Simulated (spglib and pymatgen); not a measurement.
**Pb₄IF₇: a form to analyse**

Space group Cmcm (No. 63); a = 6.166 Å, b = 25.432 Å, c = 6.079 Å, α = β = γ = 90.00°

| atom | site | symmetry | x | y | z |
|---|---|---|---|---|---|
| Pb | 4c | m2m | 0.0000 | 0.1747 | 0.7500 |
| Pb | 4c | m2m | 0.0000 | 0.4530 | 0.2500 |
| Pb | 4c | m2m | 0.0000 | 0.6526 | 0.2500 |
| Pb | 4c | m2m | 0.0000 | 0.0589 | 0.2500 |
| I | 4c | m2m | 0.0000 | 0.2502 | 0.2500 |
| F | 16h | 1 | 0.2686 | 0.3785 | 0.0186 |
| F | 8e | 2.. | 0.2273 | 0.0000 | 0.0000 |
| F | 4c | m2m | 0.0000 | 0.5627 | 0.2500 |

Problem. Which lines does a powder of this crystal give with neutron radiation (λ = 1.5401 Å)?

Solution. Simulated powder pattern, neutron, λ = 1.5401 Å (kinematic, ideal powder, no thermal factors, coherent scattering alone; the 30 strongest lines at most, above 1 %, up to 2θ = 90°):

```json
[
 {"2θ (°)": "6.94", "d (Å)": "12.716", "I/Imax (%)": "72", "hkl": "(020)"},
 {"2θ (°)": "13.91", "d (Å)": "6.358", "I/Imax (%)": "8.6", "hkl": "(040)"},
 {"2θ (°)": "27.02", "d (Å)": "3.297", "I/Imax (%)": "82", "hkl": "(151)"},
 {"2θ (°)": "40.72", "d (Å)": "2.213", "I/Imax (%)": "48", "hkl": "(280)"},
 {"2θ (°)": "41.04", "d (Å)": "2.197", "I/Imax (%)": "48", "hkl": "(082)"},
 {"2θ (°)": "41.68", "d (Å)": "2.164", "I/Imax (%)": "100", "hkl": "(202)"},
 {"2θ (°)": "42.31", "d (Å)": "2.134", "I/Imax (%)": "8.2", "hkl": "(222)"},
 {"2θ (°)": "45.26", "d (Å)": "2.001", "I/Imax (%)": "11", "hkl": "(0 12 1)+(023)"},
 {"2θ (°)": "46.22", "d (Å)": "1.962", "I/Imax (%)": "34", "hkl": "(2 10 0)+(192)"},
 {"2θ (°)": "46.51", "d (Å)": "1.950", "I/Imax (%)": "34", "hkl": "(0 10 2)"},
 {"2θ (°)": "50.11", "d (Å)": "1.818", "I/Imax (%)": "26", "hkl": "(351)"},
 {"2θ (°)": "50.65", "d (Å)": "1.800", "I/Imax (%)": "25", "hkl": "(153)"},
 {"2θ (°)": "54.61", "d (Å)": "1.679", "I/Imax (%)": "11", "hkl": "(2 12 1)+(223)"},
 {"2θ (°)": "57.96", "d (Å)": "1.589", "I/Imax (%)": "9.7", "hkl": "(0 16 0)+(1 13 2)"},
 {"2θ (°)": "59.94", "d (Å)": "1.542", "I/Imax (%)": "26", "hkl": "(400)"},
 {"2θ (°)": "60.89", "d (Å)": "1.520", "I/Imax (%)": "26", "hkl": "(004)"},
 {"2θ (°)": "67.38", "d (Å)": "1.388", "I/Imax (%)": "19", "hkl": "(353)"},
 {"2θ (°)": "71.20", "d (Å)": "1.323", "I/Imax (%)": "9.2", "hkl": "(2 12 3)"},
 {"2θ (°)": "73.89", "d (Å)": "1.281", "I/Imax (%)": "25", "hkl": "(2 16 2)+(0 18 2)"},
 {"2θ (°)": "75.21", "d (Å)": "1.262", "I/Imax (%)": "32", "hkl": "(482)"},
 {"2θ (°)": "75.85", "d (Å)": "1.253", "I/Imax (%)": "33", "hkl": "(284)"},
 {"2θ (°)": "78.18", "d (Å)": "1.221", "I/Imax (%)": "9.5", "hkl": "(4 12 1)+(423)"},
 {"2θ (°)": "79.09", "d (Å)": "1.209", "I/Imax (%)": "29", "hkl": "(4 10 2)+(3 17 0)"},
 {"2θ (°)": "79.73", "d (Å)": "1.201", "I/Imax (%)": "31", "hkl": "(2 10 4)+(3 15 2)"},
 {"2θ (°)": "81.21", "d (Å)": "1.183", "I/Imax (%)": "16", "hkl": "(2 18 2)"},
 {"2θ (°)": "81.82", "d (Å)": "1.176", "I/Imax (%)": "14", "hkl": "(551)"},
 {"2θ (°)": "83.07", "d (Å)": "1.161", "I/Imax (%)": "15", "hkl": "(155)+(3 13 3)"},
 {"2θ (°)": "86.50", "d (Å)": "1.124", "I/Imax (%)": "9.5", "hkl": "(3 17 2)"},
 {"2θ (°)": "88.19", "d (Å)": "1.107", "I/Imax (%)": "9.3", "hkl": "(4 16 0)"},
 {"2θ (°)": "89.02", "d (Å)": "1.098", "I/Imax (%)": "10.0", "hkl": "(0 16 4)"}
]
```

The structure is the DFT-relaxed one (GGA, GGA+U or r2SCAN) of Materials Project entry mp-28087. Worked out with spglib and pymatgen to 0.01 Å.
